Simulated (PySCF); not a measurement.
BeF, SMILES [Be+][F], charge +1. Atoms are numbered in the order given.

```xyz
2

Be     0.0000     0.0000    -0.9123
F      0.0000     0.0000     0.4055
```
Charge +1, spin multiplicity 1.

Coordinates come from a PBE0-D3(BJ)/def2-TZVPD optimisation. The multiplicity is an assumed one; other spin states were not compared.

All values below come from PySCF with M06-2X/def2-TZVPD.

total energy: -114.28159 hartree
point group: C∞v
highest occupied level: -21.41 eV
lowest empty level: -11.01 eV
orbital gap: 10.40 eV
dipole moment about the centre of nuclear charge: 7.77 D
mean static polarisability: 6.8 bohr³ (1.00 Å³)
polarisability, principal values: 6.3, 6.3, 7.6 bohr³
